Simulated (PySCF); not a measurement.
Gas-phase reaction: TeF4 + 2 HF ⇌ H2Te + 6 F

Computed with PySCF (xtb for GFN2) and rigid-rotor harmonic-oscillator thermochemistry at 1 bar. † marks an energy on the PBE0/def2-TZVP geometry and frequencies; other levels use their own. MP2 and CCSD(T) freeze the core. Open shells (unrestricted): F (multiplicity 2, electronic degeneracy 6); the rest are closed-shell singlets. GFN2 has no spin-polarisation term. Spin-orbit splitting is ignored; it lowers the true energy and changes the entropy of F. Te: scalar-relativistic def2 core potential, no spin-orbit coupling. MP2 isn't extrapolated to the basis-set limit; its ΔH°(298 K) is 1874.9 kJ in def2-SVP and 2111.6 kJ in def2-TZVPP. CCSD(T) isn't extrapolated to the basis-set limit; its ΔH°(298 K) is 1711.2 kJ in def2-SVP and 1941.7 kJ in def2-TZVPP. The harmonic model lacks anharmonicity and excited electronic states, which grow with temperature; levels with a mode under 35 cm⁻¹ are left out. Warning, point group unlike the PBE0 one: TeF4 (GFN2-xTB).

| level | ΔE electronic, kJ | ΔH°(298 K), kJ | ΔS°(298 K), J/K | ΔG°(600 K), kJ |
|---|---|---|---|---|
| CCSD(T)/def2-TZVPP† | 1971 | 1942 | 516 | 1631 |
| GFN2-xTB | 1955 | 1931 | 508 | 1626 |
| HF/def2-TZVP† | 1179 | 1150 | 516 | 839 |
| M06-2X/def2-TZVP† | 2057 | 2028 | 516 | 1717 |
| MP2/def2-TZVPP† | 2141 | 2112 | 516 | 1801 |
| PBE/def2-TZVP† | 2174 | 2144 | 516 | 1833 |
| PBE0/def2-QZVP† | 2042 | 2013 | 516 | 1702 |
| r2SCAN/def2-TZVP† | 2064 | 2035 | 516 | 1724 |
| LDA/def2-TZVP† | 2575 | 2546 | 516 | 2235 |
| ωB97X-V/def2-TZVP† | 2036 | 2007 | 516 | 1696 |
ΔH° is lowest at HF/def2-TZVP† and highest at LDA/def2-TZVP†. No reference value is set beside these.
